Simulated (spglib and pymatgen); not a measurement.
**LaTl: a form to analyse**

An unreduced description of a crystal follows.

```
LaTl
1.0
    3.79884    -0.21233     4.13320
    1.15562     3.69916    -0.87210
   -4.95792    -1.66275     4.47143
La Tl
2 2
Direct
  0.71227   0.94097   0.56284
  0.21227   0.44097   0.06284
  0.71227   0.94097   0.06284
  0.21227   0.44097   0.56284
```

Problem. What is the symmetry of this crystal? Give space group, standard cell and sites.

Solution. Cubic, point group m-3m, Pearson symbol cP2, CsCl type structure; the primitive cell holds 2 atoms. Sites, in one of the equivalent choices of origin:

Space group Pm-3m (No. 221); a = b = c = 3.9724 Å, α = β = γ = 90.00°

| atom | site | symmetry | x | y | z |
|---|---|---|---|---|---|
| La | 1a | m-3m | 0.0000 | 0.0000 | 0.0000 |
| Tl | 1b | m-3m | 0.5000 | 0.5000 | 0.5000 |

Structure: Materials Project mp-11488, relaxed with DFT. By spglib and pymatgen, symprec 0.01 Å.
